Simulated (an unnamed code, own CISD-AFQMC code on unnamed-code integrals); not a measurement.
C2H2, SMILES `C#C` (excited triplet) (charge 0, multiplicity 3). This triplet is an excited state, 3.91 eV above the relaxed singlet at the level composite: frozen-core CCSD(T) with HF/cc-pVQZ and the correlation energy extrapolated as X^-3 from cc-pVTZ and cc-pVQZ, plus phaseless AFQMC minus CCSD(T) in cc-pVTZ // B3LYP-D3(BJ)/def2-TZVP (unnamed code).

Cartesian coordinates (Å):
SMILES: C#C
```xyz
4

C      0.5596     0.4612    -0.0705
C     -0.7319     0.1817     0.0096
H      1.3976    -0.0377     0.4220
H     -1.2254    -0.6052     0.5847
```
Charge 0, spin multiplicity 3.

Frozen-core energies in cc-pVDZ from the unnamed code at a geometry from B3LYP-D3(BJ)/def2-TZVP; the HF reference has <S^2> = 2.01 and the T1 diagnostic is 0.015.

| level | energy (Ha) |
|---|---|
| HF | -76.72961 |
| MP2 | -76.93690 |
| CCSD | -76.96879 |

Task: Estimate the energies of CCSD(T), CCSDT, phaseless AFQMC, CISD trial (own CISD-AFQMC code on the unnamed code integrals; ±0.40 mHa) and CCSDT(Q), and give each level's difference from CCSDT(Q).

Result: 
```csv
level,energy (Ha),difference from CCSDT(Q) (mHa)
MP2,-76.93690,42.91
CCSD,-76.96879,11.02
CCSD(T),-76.97749,2.32
CCSDT,-76.97917,0.64
"phaseless AFQMC, CISD trial (own CISD-AFQMC code on the unnamed code integrals; ±0.40 mHa)",-76.97868,1.14
CCSDT(Q),-76.97981,0.00
```
